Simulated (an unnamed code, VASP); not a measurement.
# Te in two plane-wave programs, part 3 of 3

One calculation is typed for both programs; each brings its own data sets and cutoff. How far apart do they land? The cell is taken from a series of VASP runs on this material, whose earlier steps may have relaxed, scaled or displaced it; both programs get it as it stands.

VASP 6.6.1 and the unnamed code.

So far. Step 7 (unnamed code: single point, r2SCAN with rVV10): The run ends at a pressure of -0.26 GPa, with forces up to 0.033 eV/Å. Step 10 (VASP: band structure, r2SCAN with rVV10, spin-orbit …): The run ends at a pressure of 0.25 GPa, with forces up to 0.047 eV/Å.

## (11) the unnamed code: band structure, r2SCAN with rVV10, spin-orbit coupling

Level of this step: the unnamed code beside VASP: Kohn-Sham DFT, plane waves, r2SCAN with rVV10, spin-orbit coupling (unnamed code).

The same cell, functional, mesh and smearing now go to the unnamed code, which takes its cutoff from its data sets.

The cell is taken from a series of VASP runs on this material, whose earlier steps may have relaxed, scaled or displaced it; both programs get it as it stands.

File input.yaml:

```yaml
crystal:
  lattice:
    - [4.4833029524, 0.0, 0.0]
    - [-2.2416514762, 3.8826542496, 0.0]
    - [0.0, 0.0, 5.9449296644]
  atoms:
    - { symbol: Te, position: [0.2646617998, 0.0, 0.3333333333] }
    - { symbol: Te, position: [0.0, 0.2646617998, 0.6666666667] }
    - { symbol: Te, position: [0.7353382002, 0.7353382002, 0.0] }
hamiltonian:
  xc: r2scan
  pseudopotentials: { kind: paw_fr }
  dispersion: rvv10
magnetization:
  noncollinear: true
  spin_orbit: true
kpoints:
  mp_grid: { grid: [5, 5, 3] }
  band_path:
    path:
      - [0.0, 0.0, 0.0]
      - [0.13333, 0.0, 0.0]
      - [0.3, 0.0, 0.0]
      - [0.46667, 0.0, 0.0]
      - [0.46667, 0.06667, 0.0]
      - [0.41111, 0.17778, 0.0]
      - [0.35556, 0.28889, 0.0]
      - [0.28889, 0.28889, 0.0]
      - [0.17778, 0.17778, 0.0]
      - [0.06667, 0.06667, 0.0]
      - [0.0, 0.0, 0.03333]
      - [0.0, 0.0, 0.2]
      - [0.0, 0.0, 0.36667]
      - [0.0, 0.0, 0.5]
      - [0.16667, 0.0, 0.5]
      - [0.3, 0.0, 0.5]
      - [0.46667, 0.0, 0.5]
      - [0.46667, 0.06667, 0.5]
      - [0.41111, 0.17778, 0.5]
      - [0.35556, 0.28889, 0.5]
      - [0.33333, 0.33333, 0.5]
      - [0.28889, 0.28889, 0.5]
      - [0.17778, 0.17778, 0.5]
      - [0.06667, 0.06667, 0.5]
      - [0.5, 0.0, 0.46667]
      - [0.5, 0.0, 0.3]
      - [0.5, 0.0, 0.13333]
      - [0.33333, 0.33333, 0.0]
      - [0.33333, 0.33333, 0.16667]
      - [0.33333, 0.33333, 0.33333]
      - [0.33333, 0.33333, 0.5]
    npoints: 1
scf:
  occupations: { method: gaussian, width: 0.05 }
  n_extra_bands: 14
output:
  forces: true
  stress: true
  eigenvalues: true
  write_density: true
  write_potential: true
  elf: true
  volumetric_format: npy
```

Command:

```bash
> dft run input.yaml --threads 2 --pin off --max-ram 4608MiB --backend cpu --events-out ev --progress --plain --runs-dir out
```

Numbers of over 12 decimals in the logs are rounded to 6 here.

The program printed:

```text
[...]
non-collinear run that drives no moment, with spin-orbit: no starting moment large enough to seed its density (crystal.atoms[].spin), no starting occupations that ask for one, no magnetisation constraint and no magnetic field, so the semilocal B_xc is pinned to zero
Crystal: 3 atoms, lattice volume = 103.484 Å³
[...]
k-point 0: bands = [... 44 lower, 6.6710, 6.6710, 7.5180, 7.5180, 9.1290, 9.1290, 9.7226, 9.7226, ... 10 higher]
  k-point 1: bands = [... 44 lower, 6.8728, 7.1300, 7.2885, 7.5021, 8.8700, 8.9183, 9.1275, 9.3279, ... 10 higher]
  k-point 2: bands = [... 44 lower, 7.1264, 7.3429, 7.4520, 7.6043, 9.3133, 9.3921, 9.5611, 9.6323, ... 10 higher]
  k-point 11: bands = [... 44 lower, 7.0889, 7.2323, 7.8568, 8.0434, 9.3249, 9.3836, 10.3720, 10.4305, ... 10 higher]
[key lines of the parts left out:]
SCF converged after 7 iterations
Magnetization: |M| = 0.0000 μB,  M = (+0.0000, +0.0000, +0.0000) μB
Free energy (F): -20944.278374 eV
Fermi energy:    8.459419 eV
P = ⅓ Tr σ = 0.0335 GPa (0.335 kbar)
```

The job ended after 2 min (2 threads of Arm Neoverse N1, shared host; peak memory 1.1 GiB).

## (12) Comparison

What differs besides the data sets and the points named for the pairs above, as far as they apply: spin-orbit coupling enters by fully relativistic files in the unnamed code and inside the spheres in VASP; the data sets hold 48 valence electrons in the unnamed code (fully relativistic PAW (standard-fr) files) and 18 in VASP. Total energies have different zeros and are not compared.

The two programs side by side:

| quantity | unnamed code | VASP | difference |
| --- | --- | --- | --- |
| pressure (GPa) | 0.03 | 0.25 | -0.22 |
| gap over the path points (eV) | 0.158 | 0.131 | +0.027 |

Forces (eV/Å; atoms numbered as in POSCAR):

| atom | unnamed code x, y, z | VASP x, y, z |
| --- | --- | --- |
| Te1 | 0.004, 0.000, 0.000 | 0.047, 0.000, 0.000 |
| Te2 | -0.002, 0.004, 0.000 | -0.024, 0.041, 0.000 |
| Te3 | -0.002, -0.004, 0.000 | -0.024, -0.041, 0.000 |

Levels at points of the path, from each program's valence-band top (eV; 8 filled, then empty):

| k (reciprocal lattice) | unnamed code | VASP |
| --- | --- | --- |
| 0.000 0.000 0.000 | -2.89 -2.89 -1.89 -1.89 -1.87 -1.87 -1.02 -1.02 0.59 0.59 1.18 1.18 1.71 1.71 | -2.90 -2.90 -1.90 -1.90 -1.88 -1.88 -1.02 -1.02 0.58 0.58 1.16 1.16 1.71 1.71 |
| 0.133 0.000 0.000 | -3.38 -3.14 -1.74 -1.53 -1.36 -1.24 -0.96 -0.89 0.60 0.64 0.95 1.00 1.50 1.59 | -3.39 -3.15 -1.74 -1.54 -1.36 -1.24 -0.96 -0.89 0.59 0.64 0.94 0.99 1.50 1.59 |
| 0.300 0.000 0.000 | -3.90 -3.70 -2.38 -2.31 -1.37 -1.21 -1.13 -0.99 0.82 0.90 1.09 1.13 2.41 2.42 | -3.90 -3.71 -2.38 -2.31 -1.38 -1.21 -1.13 -1.00 0.81 0.89 1.08 1.11 2.40 2.42 |
| 0.467 0.000 0.000 | -4.03 -3.84 -3.72 -3.59 -1.38 -1.35 -1.12 -1.08 0.87 0.91 0.98 1.00 3.15 3.16 | -4.03 -3.84 -3.73 -3.60 -1.38 -1.36 -1.12 -1.09 0.86 0.90 0.97 1.00 3.13 3.14 |
| 0.467 0.067 0.000 | -3.90 -3.89 -3.70 -3.68 -1.56 -1.53 -1.34 -1.32 1.04 1.07 1.25 1.25 3.28 3.28 | -3.91 -3.90 -3.71 -3.69 -1.57 -1.54 -1.35 -1.33 1.04 1.06 1.25 1.25 3.26 3.26 |
| 0.411 0.178 0.000 | -3.76 -3.73 -3.58 -3.53 -2.33 -2.25 -2.15 -2.13 1.82 1.85 2.19 2.20 3.48 3.48 | -3.76 -3.73 -3.59 -3.54 -2.34 -2.26 -2.15 -2.13 1.81 1.84 2.19 2.20 3.48 3.48 |
| 0.356 0.289 0.000 | -3.54 -3.48 -3.40 -3.28 -3.09 -2.97 -2.74 -2.74 2.60 2.63 2.87 2.89 3.18 3.18 | -3.55 -3.49 -3.41 -3.29 -3.09 -2.97 -2.75 -2.75 2.60 2.63 2.87 2.88 3.18 3.19 |
| 0.289 0.289 0.000 | -3.66 -3.46 -3.25 -3.21 -2.92 -2.89 -2.63 -2.62 2.45 2.48 2.85 2.85 3.04 3.04 | -3.66 -3.47 -3.26 -3.21 -2.92 -2.90 -2.64 -2.63 2.45 2.48 2.84 2.84 3.04 3.05 |
| 0.178 0.178 0.000 | -3.44 -3.29 -2.27 -2.12 -2.00 -1.93 -1.54 -1.50 1.56 1.60 1.69 1.72 1.99 1.99 | -3.44 -3.29 -2.28 -2.13 -2.00 -1.93 -1.55 -1.51 1.55 1.59 1.68 1.71 1.99 2.00 |
| 0.067 0.067 0.000 | -3.21 -3.00 -1.87 -1.70 -1.31 -1.27 -0.92 -0.89 0.56 0.57 0.99 1.01 1.55 1.62 | -3.21 -3.01 -1.88 -1.71 -1.31 -1.27 -0.92 -0.89 0.55 0.56 0.98 0.99 1.54 1.62 |

The forces differ by 25 meV/Å r.m.s., where the r.m.s. force is 0.002 eV/Å in the unnamed code and 0.027 eV/Å in VASP: the cell lies near the minimum of the unnamed code, so a percentage would say little (all taken over all components). Among the levels compared at these points, filled levels agree within 19 meV and empty ones within 27 meV.

## (13) Further runs

Further runs change the set-up of one program: the unnamed code's method, potentials or start, or VASP's data sets, cutoff or form of LDA. The table gives the unnamed code less VASP for each quantity, since a change that brings one quantity closer may part another.

| run | r.m.s. force difference (meV/Å) | pressure (GPa) | gap over the path points (eV) |
| --- | --- | --- | --- |
| as above | 25 | -0.22 | 0.027 |
| cores kept as stored | 25 | -0.21 | 0.027 |
| unnamed code's larger PAW set (cutoff 430 eV) | 27 | -0.21 | 0.029 |
| norm-conserving potentials (cutoff 1088 eV) | 39 | -0.59 | -0.015 |

Wall times of the further runs, in the table's order: the unnamed code 1.8 min, the unnamed code 1.7 min and the unnamed code 5.1 min, on 2 threads of Arm Neoverse N1, shared host.

## (14) Results

```
r.m.s. force difference (band structure, r2SCAN with rVV10)                      : 22 meV/Å
r.m.s. force difference (single point, r2SCAN with rVV10)                        : 21 meV/Å
r.m.s. force difference (band structure, r2SCAN with rVV10, spin-orbit coupling) : 25 meV/Å
```

In words: The r.m.s. force difference is 25 meV/Å (band structure, r2SCAN with rVV10, spin-orbit coupling), beyond the 12 meV/Å picked in this series as the mark of a large difference. Band structure, r2SCAN with rVV10, norm-conserving potentials (cutoff 1120 eV): r.m.s. force difference goes from 22 to 42 meV/Å; the difference in pressure goes from -0.21 to -0.67 GPa; the difference in gap over the path points goes from 0.031 to -0.012 eV. Single point, r2SCAN with rVV10, norm-conserving potentials (cutoff 1120 eV): r.m.s. force difference goes from 21 to 42 meV/Å; the difference in pressure goes from -0.21 to -0.67 GPa; the difference in gap on the k mesh goes from 0.030 to -0.010 eV. Band structure, r2SCAN with rVV10, spin-orbit coupling, norm-conserving potentials (cutoff 1088 eV): r.m.s. force difference goes from 25 to 39 meV/Å; the difference in pressure goes from -0.22 to -0.59 GPa; the difference in gap over the path points goes from 0.027 to -0.015 eV. 2 further runs of this series are not shown here. How closely two codes agree says nothing of how well the functional describes the real material.

[Lines on the potential files, build, host, timing and source positions are cut from VASP's logs without a mark.]

[Logs are printed without paths, hosts, clocks, repeated set-up lines and the standing remarks that a program may print on its own settings, such as how far it seeks lower states.]

[Hosts, paths, dates, database ids (printed as entryN), source tags and the programs' standing remarks are cut or masked in the printed files.]
